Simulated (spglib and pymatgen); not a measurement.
Simulated powder pattern, Co Kα, λ = 1.79026 Å (kinematic, ideal powder, no thermal factors, no anomalous dispersion; the 14 strongest lines at most, above 1 %, up to 2θ = 90°):

```csv
2θ (°),I/Imax (%)
29.02,17
32.94,11
34.32,42
34.93,53
37.90,100
40.37,44
41.94,27
48.16,54
56.57,18
58.25,12
64.22,17
69.09,10
81.61,23
84.71,11
```

Pick the candidate that matches the pattern.
A. Cs3Sb, Fm-3m (No. 225), a = b = c = 9.2456 Å, α = β = γ = 90.00°
B. InSb, F-43m (No. 216), a = b = c = 6.6332 Å, α = β = γ = 90.00°
C. Sb2Os, Pnnm (No. 58), a = 5.9654 Å, b = 6.7235 Å, c = 3.2431 Å, α = β = γ = 90.00°
D. CeSb2, Cmce (No. 64), a = 6.3142 Å, b = 6.1882 Å, c = 18.2037 Å, α = β = γ = 90.00°

D, CeSb2, Cmce (No. 64), a = 6.3142 Å, b = 6.1882 Å, c = 18.2037 Å, α = β = γ = 90.00°

Other candidates: Sb2Os, DFT-relaxed, Materials Project mp-2695; InSb, DFT-relaxed, Materials Project mp-20012; Cs3Sb, DFT-relaxed, Materials Project mp-10378.

Structure: Materials Project mp-1102986, relaxed with DFT. Analysis: spglib and pymatgen, 0.01 Å.
